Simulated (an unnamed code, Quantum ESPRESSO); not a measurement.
An unnamed-code input for a self-consistent single point of YSI (P1, 3 atoms in the cell) (DFT, LDA (PW92), plane waves, PAW files made with PBE):

Input for the unnamed code:
```yaml
crystal:
  lattice:
    - [4.543730, 0.000000, 0.000000]
    - [-2.271865, 3.934986, 0.000000]
    - [0.000000, 0.000000, 5.142580]
  atoms:
    - { symbol: Y, position: [0.004782, 0.008025, 0.010945] }
    - { symbol: S, position: [0.336402, 0.668477, -0.000236] }
    - { symbol: I, position: [0.658816, 0.323498, 0.489291] }
kpoints:
  mp_grid: { grid: [4, 4, 4] }
hamiltonian:
  xc: lda
  pseudopotentials: { paw: { folder: ./paw }, kind: paw }
scf:
  occupations: { method: fermi_dirac, width: 0.02 }
output:
  forces: true
  eigenvalues: true
  stress: true
```

### Question
Write the same calculation as an input for Quantum ESPRESSO.

### Answer
One input that does it (others would too):

```fortran
&CONTROL
    calculation = 'scf',
    prefix = 'pwscf',
    outdir = './tmp/',
    pseudo_dir = './',
    verbosity = 'high',
    tprnfor = .true.,
    tstress = .true.,
/
&SYSTEM
    ibrav = 0,
    nat = 3,
    ntyp = 3,
    ecutwfc = 40,
    ecutrho = 320,
    occupations = 'smearing',
    smearing = 'fermi-dirac',
    degauss = 0.00147,
/
&ELECTRONS
    conv_thr = 1.0e-11,
/
ATOMIC_SPECIES
Y     88.9058  y_lda_v1.4.uspp.F.UPF
S     32.0600  s_lda_v1.4.uspp.F.UPF
I    126.9045  i_lda_v1.uspp.F.UPF
CELL_PARAMETERS {angstrom}
   4.5437300000     0.0000000000     0.0000000000
  -2.2718650000     3.9349860000     0.0000000000
   0.0000000000     0.0000000000     5.1425800000
ATOMIC_POSITIONS {crystal}
Y     0.0047820000    0.0080250000    0.0109450000
S     0.3364020000    0.6684770000   -0.0002360000
I     0.6588160000    0.3234980000    0.4892910000
K_POINTS {automatic}
4 4 4  0 0 0
```

Basis settings and potentials, where a program has them, do not carry over. This input uses DFT, LDA (PZ), plane waves, GBRV 1.5 ultrasoft (LDA) pseudopotentials. LDA parametrisations can differ slightly between programs.

The starting cell comes from a database of computed structures (which also holds hypothetical and non-ambient phases and stackings), without a prior relaxation at this level. Its atoms were displaced at random from the sites of space group no. 187.
